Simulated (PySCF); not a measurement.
Gas-phase reaction: GeH₂ + Br₂ → GeBr₂ + H₂

Computed with PySCF and rigid-rotor harmonic-oscillator thermochemistry at 1 bar. † marks an energy on the PBE0/def2-TZVP geometry and frequencies; other levels use their own. MP2 freezes the core. 6-31G* has spherical d functions here. All species are closed-shell singlets. B3LYP is the form with VWN-RPA correlation. Br, Ge: all electrons, no relativistic terms. GeH₂: computed as isolated molecules; such fragments, hydroxides, amides, oligomers or adducts are transient or little studied in the gas. MP2 isn't extrapolated to the basis-set limit; its ΔH°(298 K) is -364.0 kJ in def2-SVP and -374.5 kJ in def2-TZVPP. The harmonic model lacks anharmonicity and excited electronic states, which grow with temperature; levels with a mode under 35 cm⁻¹ are left out. Soft modes under 120 cm⁻¹ make the harmonic entropy rough for GeBr₂.

```
level               ΔE electronic, kJ  ΔH°(298 K), kJ  ΔS°(298 K), J/K  ΔG°(2000 K), kJ
------------------  -----------------  --------------  ---------------  ---------------
B3LYP/6-31G*                     -356            -353              -16             -335
B3LYP/def2-TZVP†                 -352            -349              -16             -331
MP2/def2-TZVPP†                  -377            -374              -16             -356
PBE/def2-SVP                     -357            -354              -16             -336
PBE0/def2-QZVP†                  -353            -350              -16             -332
PBE0/def2-TZVP                   -357            -354              -16             -336
r2SCAN/def2-TZVP†                -374            -371              -16             -353
LDA/def2-TZVP†                   -365            -363              -16             -344
ωB97M-V/def2-TZVP†               -353            -350              -16             -332
ωB97X-V/def2-TZVP†               -348            -346              -16             -327
```
ΔH° is lowest at MP2/def2-TZVPP† and highest at ωB97X-V/def2-TZVP†. No reference value is set beside these.
